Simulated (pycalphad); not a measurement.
All values are pycalphad results on the COST 507 light-alloy database (1999) (1 atm), not direct measurements. The database dates from 1999; later assessments differ in places, in temperatures and in the compounds included.

Molar enthalpy of Li-0.4Al (at.%) in equilibrium (SER reference):

```csv
T (°C),H (kJ/mol),phases
327,11.47,LIQUID
307,10.88,LIQUID
287,10.28,LIQUID
267,9.69,LIQUID
247,9.09,LIQUID
227,8.49,LIQUID
207,7.89,LIQUID
197,7.58,LIQUID
187,7.28,LIQUID
167,3.63,BCC_A2 + AL4LI9
157,3.34,BCC_A2 + AL4LI9
147,3.05,BCC_A2 + AL4LI9
127,2.49,BCC_A2 + AL4LI9
107,1.94,BCC_A2 + AL4LI9
87,1.40,BCC_A2 + AL4LI9
67,0.88,BCC_A2 + AL4LI9
47,0.36,BCC_A2 + AL4LI9
27,-0.14,BCC_A2 + AL4LI9
```

Cooling from 187 °C to 167 °C, across the freezing range, releases 3.6 kJ/mol, or 519 J/g. The slope is 30 J/(mol K) in the liquid and 29 J/(mol K) just below the solidus, where it includes any heat of precipitation. Liquidus 178 °C, solidus 175 °C. Changes were sought between steps of 10 K, so a narrower field can be missed.

Database names, with the compositions (at.%) that they take in these runs: AL4LI9: Li 69 Al 31. BCC_A2 is bcc.
